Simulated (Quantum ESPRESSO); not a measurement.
**How field gradients follow strain in CaPbF6 (Fm-3m)**

```
CELL_PARAMETERS angstrom
      0.00000     4.31698     4.31698
      4.31698     0.00000     4.31698
      4.31698     4.31698     0.00000
ATOMIC_POSITIONS crystal
  Ca 0.50000 0.50000 0.50000
  Pb 0.00000 0.00000 0.00000
  F  0.75845 0.75845 0.24155
  F  0.24155 0.24155 0.75845
  F  0.24155 0.75845 0.75845
  F  0.75845 0.24155 0.24155
  F  0.75845 0.24155 0.75845
  F  0.24155 0.75845 0.24155
```
The cell was made here from a computed Materials Project entry: atoms relaxed in the unchanged cell (PBE without dispersion, pw.x of a modified build of Quantum ESPRESSO, symmetry kept). The parent is CaPbF6 in Fm-3m; whether this form has been observed was not checked. Stability against distortions was not tested.

The last row's change in full: strained by +2 % along the cube axis and by -1 % across it, atoms relaxed (PBE, pw.x of Quantum ESPRESSO); the other rows go along the same path.

Method: field gradients by PBE PAW (JTH datasets; density from pw.x of Quantum ESPRESSO, gradients reconstructed from it by a script), 22.5 Ha, k-mesh 5×5×5 through Γ. Values are those of the named site's first atom. Cores are frozen. Against all-electron runs on small test molecules, this scheme's |Vzz| missed by −6 to +4 % (−29 % in KF) on F. Ca, Pb had no test against all-electron runs. Spin–orbit coupling is left out, a limit on Pb. Static lattice: thermal averaging is not included.

Unchanged cell: Vzz Ca (a.u.) = 0.000, Vzz Pb (a.u.) = 0.000, Vzz F1 (a.u.) = 1.569, Vzz F2 (a.u.) = 1.569.

**Question.** How do these values move along the path (axial strain (%): -2, +2)?

**Answer.** 
```tsv
axial strain (%)	Vzz Ca (a.u.)	Vzz Pb (a.u.)	Vzz F1 (a.u.)	Vzz F2 (a.u.)
-2	-0.195	-0.402	1.522	1.588
0	0.000	0.000	1.569	1.569
+2	0.188	0.313	1.613	1.542
```

As single numbers, gradients under 0.02 a.u. lie near what cutoff and mesh leave (some 0.003 a.u. in our sweeps); these rows share cutoff and mesh counts, so their differences are steadier.
